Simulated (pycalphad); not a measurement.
Phase fractions of W-16.08Ti (at.%)

All values are pycalphad results on the COST 507 light-alloy database (1999) (1 atm), not direct measurements. These are 1990s assessments: newer ones move some temperatures and phases. Amounts are mole fractions of atoms. Diffusion is slow at the low end, where real alloys seldom reach equilibrium.

| T (K) | liquid | bcc | hcp |
|---|---|---|---|
| 3550 | 1.000 | - | - |
| 3400 | 0.586 | 0.414 | - |
| 3250 | 0.254 | 0.746 | - |
| 3100 | 0.121 | 0.879 | - |
| 2950 | 0.044 | 0.956 | - |
| 2800 | - | 1.000 | - |
| 550 | - | 0.989 | 0.011 |
